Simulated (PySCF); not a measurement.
Gas-phase reaction: 3 H₃SiOH + Si₃O₃ = 6 H₂SiO

Method: PySCF energies plus ideal-gas RRHO corrections (1 bar). † marks an energy on the PBE0/def2-TZVP geometry and frequencies; other levels use their own. MP2 freezes the core. 6-31G* has spherical d functions here. All species are closed-shell singlets. B3LYP is the form with VWN-RPA correlation. H₃SiOH, Si₃O₃, H₂SiO: computed as isolated molecules; such fragments, hydroxides, amides, oligomers or adducts are transient or little studied in the gas. MP2 isn't extrapolated to the basis-set limit.

```tsv
level	ΔH°(298 K), kJ
B3LYP/6-31G*	942
M06-2X/def2-TZVP†	___
MP2/def2-TZVPP†	___
PBE/def2-SVP	955
r2SCAN/def2-TZVP†	968
```

Question: Complete the blanks.

Answer: 
- M06-2X/def2-TZVP†, ΔH°(298 K), kJ: 1103
- MP2/def2-TZVPP†, ΔH°(298 K), kJ: 961
